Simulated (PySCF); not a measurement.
Gas-phase reaction: 3 Cl₂ + i-Si₄H₁₀ = 3 SiH₂Cl₂ + SiH₄

Energies from PySCF, thermal terms from the rigid-rotor harmonic-oscillator model, ideal gas at 1 bar. † marks an energy on the PBE0/def2-TZVP geometry and frequencies; other levels use their own. MP2 freezes the core. 6-31G* has spherical d functions here. All species are closed-shell singlets. MP2 isn't extrapolated to the basis-set limit.

```json
[
 {"level": "HF/6-31G*", "ΔH°(298 K), kJ": "…"},
 {"level": "MP2/def2-SVP†", "ΔH°(298 K), kJ": "-1127"},
 {"level": "PBE/def2-SVP", "ΔH°(298 K), kJ": "…"},
 {"level": "PBE/def2-TZVP†", "ΔH°(298 K), kJ": "-966"},
 {"level": "PBE0/def2-SVP†", "ΔH°(298 K), kJ": "-1039"},
 {"level": "PBE0/def2-TZVP", "ΔH°(298 K), kJ": "-1020"},
 {"level": "ωB97X-V/def2-TZVP†", "ΔH°(298 K), kJ": "…"}
]
```

Complete the blanks.


- HF/6-31G*, ΔH°(298 K), kJ: -1152
- PBE/def2-SVP, ΔH°(298 K), kJ: -979
- ωB97X-V/def2-TZVP†, ΔH°(298 K), kJ: -1053
